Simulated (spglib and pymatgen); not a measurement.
# SmInPt₄ structure problem

A powder of SmInPt$_{4}$ is cubic.

Simulated powder pattern, Cu Kα, λ = 1.54184 Å (kinematic, ideal powder, no thermal factors, no anomalous dispersion; the 18 strongest lines at most, above 1 %, up to 2θ = 90°):

| 2θ (°) | I/Imax (%) |
|---|---|
| 20.15 | 21 |
| 33.20 | 17 |
| 39.15 | 100 |
| 40.96 | 54 |
| 47.66 | 12 |
| 52.25 | 5.7 |
| 59.32 | 6.1 |
| 63.32 | 33 |
| 69.70 | 30 |
| 73.40 | 4.4 |
| 79.41 | 2.6 |
| 82.96 | 12 |
| 84.14 | 22 |
| 88.83 | 3.0 |

**Question.** What lattice and cell parameters give these lines?

**Answer.** With 1/d² = (h² + k² + l²)/a², the values of sin²θ stand in the ratios 3 : 8 : 11 : 12 : 16 : 19 : 24 : 27 : 32 : 35 : 40 : 43 : 44 : 48. Centring F, a = b = c = 7.632 Å, α = β = γ = 90.00°. Lines: 20.15° (111), 33.20° (220), 39.15° (311), 40.96° (222), 47.66° (400), 52.25° (331), 59.32° (422), 63.32° (511)+(333), 69.70° (440), 73.40° (531), 79.41° (620), 82.96° (533), 84.14° (622), 88.83° (444). The structure behind the pattern has space group F-43m (No. 216); the lines alone need not fix it.

The structure is the DFT-relaxed one (GGA, GGA+U or r2SCAN) of Materials Project entry mp-1077380. Worked out with spglib and pymatgen to 0.01 Å.
